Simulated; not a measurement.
Input (CCSD(T)/aug-cc-pV(D+d)Z):
A basis named .json is the Basis Set Exchange file of that set.

Input for the program:
```yaml
crystal:
  periodic: [false, false, false]
  atoms:
    - {symbol: C, position_ang: [-0.20275196, -1.77438383, -0.11775255]}
    - {symbol: C, position_ang: [0.88075420, -1.24765456, -0.99248390]}
    - {symbol: C, position_ang: [1.79426889, -0.19679180, -0.31804729]}
    - {symbol: C, position_ang: [1.16520318, 1.18175422, -0.16155439]}
    - {symbol: S, position_ang: [-0.31328909, 1.29257381, 0.89678671]}
    - {symbol: C, position_ang: [-1.53058218, 0.40034018, -0.12420632]}
    - {symbol: C, position_ang: [-1.52628402, -1.11677877, 0.06779840]}
    - {symbol: H, position_ang: [-0.00995590, -2.68413462, 0.43703197]}
    - {symbol: H, position_ang: [0.46519758, -0.80296856, -1.90540239]}
    - {symbol: H, position_ang: [1.51258501, -2.07901642, -1.31510893]}
    - {symbol: H, position_ang: [2.69798940, -0.08144484, -0.92720771]}
    - {symbol: H, position_ang: [2.10965633, -0.56950852, 0.65886919]}
    - {symbol: H, position_ang: [1.87789430, 1.86778461, 0.29940679]}
    - {symbol: H, position_ang: [0.90741727, 1.59612225, -1.13993264]}
    - {symbol: H, position_ang: [-2.50533770, 0.80653306, 0.14831612]}
    - {symbol: H, position_ang: [-1.35337279, 0.67365638, -1.16597918]}
    - {symbol: H, position_ang: [-2.27000864, -1.54032381, -0.62961663]}
    - {symbol: H, position_ang: [-1.90308800, -1.34679287, 1.06851215]}
basis:
  gaussian:
    orbitals: aug-cc-pV_D+d_Z.json
magnetization: {spin_polarized: true, initial_magnetization: 1}
correlation: {method: ccsd_t, electrons: outside_noble_gas}
output: {forces: true}
```

Output:

```
Functional definition: HF
integrals: 4.01 GiB planned
2664 factors; integrals over basis functions are off by at most 7.4e-4 eV
1.65 GiB of device memory are held for the factors and their scratch space
mean field: 2.46 GiB planned
mean field evaluation 1: about -17167.3574 eV, gradient 3.2e1 eV
mean field evaluation 2: about -17167.3710 eV, gradient 3.2e1 eV
mean field evaluation 4: about -17173.8194 eV, gradient 4.4e0 eV
mean field evaluation 8: about -17173.9988 eV, gradient 2.1e-1 eV
mean field evaluation 16: about -17173.8024 eV, gradient 4.4e0 eV
mean field -17173.99973973 eV, -631.1328494801 hartree, gradient 5.1e-6 eV, S^2 0.764833; 0 other end points of the search recorded, 0 dependent functions left out
11 core orbitals not correlated
reference -17173.99973973 eV, -631.1328494801 hartree; 21, 20 occupied and 237, 238 virtual orbitals, 2664 factors
densities: 38.92 GiB planned
second order -27.16993998 eV of doubles, -0.00000000 eV of singles
coupled cluster: 26.99 GiB planned
cycle   1  -28.58608512 eV  change    -1.4e0 eV  update   1.2e-1
cycle   2  -29.34628888 eV  change   -7.6e-1 eV  update   3.4e-2
cycle   3  -29.49223660 eV  change   -1.5e-1 eV  update   1.6e-2
cycle   4  -29.49296915 eV  change   -7.3e-4 eV  update   4.9e-3
cycle   5  -29.49265931 eV  change    3.1e-4 eV  update   2.3e-3
cycle   6  -29.49263065 eV  change    2.9e-5 eV  update   8.4e-4
cycle   7  -29.49255051 eV  change    8.0e-5 eV  update   3.2e-4
cycle   8  -29.49259345 eV  change   -4.3e-5 eV  update   1.2e-4
cycle   9  -29.49258990 eV  change    3.5e-6 eV  update   5.0e-5
cycle  10  -29.49255870 eV  change    3.1e-5 eV  update   2.3e-5
cycle  11  -29.49256284 eV  change   -4.1e-6 eV  update   1.1e-5
cycle  12  -29.49256776 eV  change   -4.9e-6 eV  update   5.4e-6
cycle  13  -29.49257206 eV  change   -4.3e-6 eV  update   2.5e-6
cycle  14  -29.49257400 eV  change   -1.9e-6 eV  update   1.2e-6
perturbative correction -1.11086329 eV, -0.0408234729 hartree
the calculation of the forces begins
1.65 GiB of device memory are held for the factors and their scratch space
Total energy: -17204.60317702 eV, -632.2575050566 hartree
Atom 0 at    -0.202752    -1.774384    -0.117753 Å, force     0.037705    -0.057158     0.096404 eV/Å
Atom 1 at     0.880754    -1.247655    -0.992484 Å, force     0.147136     0.198659    -0.064189 eV/Å
Atom 2 at     1.794269    -0.196792    -0.318047 Å, force    -0.108605    -0.070374    -0.020408 eV/Å
Atom 3 at     1.165203     1.181754    -0.161554 Å, force    -0.213149    -0.098977     0.066258 eV/Å
Atom 4 at    -0.313289     1.292574     0.896787 Å, force    -0.040643     0.124486     0.396746 eV/Å
Atom 5 at    -1.530582     0.400340    -0.124206 Å, force     0.245608    -0.019548     0.100808 eV/Å
Atom 6 at    -1.526284    -1.116779     0.067798 Å, force    -0.203400     0.090137    -0.032733 eV/Å
Atom 7 at    -0.009956    -2.684135     0.437032 Å, force     0.095774    -0.444973     0.269927 eV/Å
Atom 8 at     0.465198    -0.802969    -1.905402 Å, force    -0.192013     0.202488    -0.407769 eV/Å
Atom 9 at     1.512585    -2.079016    -1.315109 Å, force     0.277731    -0.372166    -0.135535 eV/Å
Atom 10 at     2.697989    -0.081445    -0.927208 Å, force     0.374702     0.058281    -0.274203 eV/Å
Atom 11 at     2.109656    -0.569509     0.658869 Å, force     0.134582    -0.175317     0.458946 eV/Å
Atom 12 at     1.877894     1.867785     0.299407 Å, force     0.342744     0.312452     0.221860 eV/Å
Atom 13 at     0.907417     1.596122    -1.139933 Å, force    -0.127782     0.181469    -0.468322 eV/Å
Atom 14 at    -2.505338     0.806533     0.148316 Å, force    -0.457077     0.183862     0.131527 eV/Å
Atom 15 at    -1.353373     0.673656    -1.165979 Å, force     0.101253     0.122103    -0.507200 eV/Å
Atom 16 at    -2.270009    -1.540324    -0.629617 Å, force    -0.269456    -0.152076    -0.279427 eV/Å
Atom 17 at    -1.903088    -1.346793     1.068512 Å, force    -0.145109    -0.083348     0.447308 eV/Å
Dipole moment:     0.061566    -0.167241    -0.297042 e Å
```

It need not be the lowest isomer of its formula.
